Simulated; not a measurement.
DFT, PBE, plane waves, the program's default PAW files: W(110) slab of 8 layers, 1x1, S adatom, atoms displaced (W8S), unrelaxed, 9 atoms. Basis and mesh were picked for this test and aren't claimed converged.

| Item | Result |
|---|---|
| cell | 3.17, 2.74, 27.27 Å; 90, 90, 54.7° |
| distance to the nearest atom | 2.05 to 2.75 Å |
| task | single point |
| k mesh | 10×10×1 |
| hamiltonian.xc | pbe |
| kind of files | paw |
| scf.occupations.method | gaussian |
| scf.occupations.width | 0.1 eV |
| scf.initial_density.chi_scale | 0.1 |
| output.forces | true |
| binding of workers (--pin) | off |
| k-point pools (--kpoint-pools) | 1 |
| memory maximum (--max-ram) | 8GiB |
| accuracy | medium (default) |
| basis.precision | auto (default) |
| basis.xc_grid | 2 (default) |
| scf.eigensolver.kind | auto (default) |
| scf.convergence.dr2_threshold | 1e-07 (default) |
| scf.lower_state_search | light (default) |
| k-points after symmetry | 52 |
| bands at the start | 71 |
| electrons | 118 |
| plane waves at Γ | 3837 |
| cutoff (eV) | 420 |
| FFT grid | 24×20×192 |
| symmetry operations | 1 |

Settings of this run: scf.mixing.algorithm = auto, scf.mixing.preconditioner = kerker_dos, scf.algorithm = auto; 4 threads.

| iteration | dr2 (eV) | Hψ |
|---|---|---|
| 1 | 2.74e3 | 18073 |
| 2 | 4.28e2 | 6715 |
| 3 | 1.13e2 | 9163 |
| 4 | 1.06e1 | 6221 |
| 5 | 5.84e0 | 4660 |
| 6 | 2.91e0 | 4343 |
| 7 | 2.30e0 | 4877 |
| 8 | 8.50e-1 | 4278 |
| 9 | 5.86e-1 | 4376 |
| 10 | 4.23e-1 | 4165 |
| 11 | 3.12e-1 | 4475 |
| 12 | 1.98e-1 | 4680 |
| 13 | 1.54e-1 | 4766 |
| 14 | 4.87e-2 | 4032 |
| 15 | 1.68e-2 | 4722 |
| 16 | 2.08e-2 | 4405 |
| 17 | 4.49e-3 | 3981 |
| 18 | 6.30e-3 | 5037 |
| 19 | 1.07e-3 | 3653 |
| 20 | 3.78e-4 | 4901 |
| 21 | 4.39e-4 | 4899 |
| 22 | 5.26e-5 | 4045 |
| 23 | 1.29e-5 | 5077 |
| 24 | 1.21e-5 | 5048 |
| 25 | 2.72e-6 | 5014 |
| 26 | 8.07e-7 | 5101 |
| 27 | 2.55e-7 | 4375 |
| 28 | 6.86e-8 | 22517 |

It converged after 28 SCF iterations.

### Question
The cycle is slow. Which setting should be changed?

### Answer
This is not unique; one that fits is scf.mixing.preconditioner = auto (default) (12 SCF iterations) or scf.mixing.preconditioner = ldos (12 SCF iterations), all else kept. The other changes of this size gave: scf.mixing.preconditioner = kerker (27); scf.mixing.preconditioner = local_kerker (30); scf.mixing.preconditioner = none (34). In that run the program took: scf.mixing.algorithm MSR1, scf.mixing.preconditioner LDOS, scf.eigensolver.kind band_cg, --slots 4. The first change moves the result by: energy under 0.001 meV/atom, forces (largest component) 0.13 meV/Å. Counts are of single runs.

Keys are those of the program.
